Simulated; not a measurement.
Step by step: formation energy of SnSe (NiAs type, P6₃/mmc) from the elements

Consider the formation energy of SnSe (NiAs type, P6₃/mmc) from the elements. Reaction: Se (P3₁21) + Sn (white tin) → SnSe (NiAs type). The sign is products less reactants. The value is per atom of the solid.

SnSe (NiAs type, P6₃/mmc), 4 atoms in the cell; this is a structure built by hand that this text hasn't matched to a measured one; metallic (partly filled levels) with PBE. Conventional cell: a = b = 4.0712 Å, c = 7.5089 Å, α = β = 90.00°, γ = 120.00°.

Method: PAW, neutral cells at 0 K with nuclei at rest, on structures from PBE+D3(BJ). The program runs with its PAW set soft_1. Other levels take these structures. The lattices are those relaxed with PBE+D3(BJ), so at other levels the solids can be strained, which adds to the spread. Space groups of crystals are read within 0.01 Å. The runs are scalar-relativistic, without spin-orbit coupling.

Total energies of the cells in eV, at zero smearing width. They compare only within one column; the weights balance every element.

```tsv
cell	atoms	weight	PBE+D3(BJ)	LDA
SnSe (NiAs type)	4	+3/2	-22989.63451	-22527.12151
Se (P3₁21)	3	−1	-16408.24948	-16149.77088
Sn (white tin)	2	−3/2	-12049.25877	-11759.17365
```

PBE+D3(BJ): 3/2 × (-22989.63451) − (-16408.24948) − 3/2 × (-12049.25877) = -2.314 eV; dividing by 6 atoms gives -0.39 eV/atom.

LDA: 3/2 × (-22527.12151) − (-16149.77088) − 3/2 × (-11759.17365) = -2.151 eV; dividing by 6 atoms gives -0.36 eV/atom.

What follows from the PBE+D3(BJ) value: A formula unit of SnSe has 2 atoms, so it forms with -0.3857 × 2 = -0.771 eV, or -74.4 kJ/mol at 96.485 kJ/mol per eV.
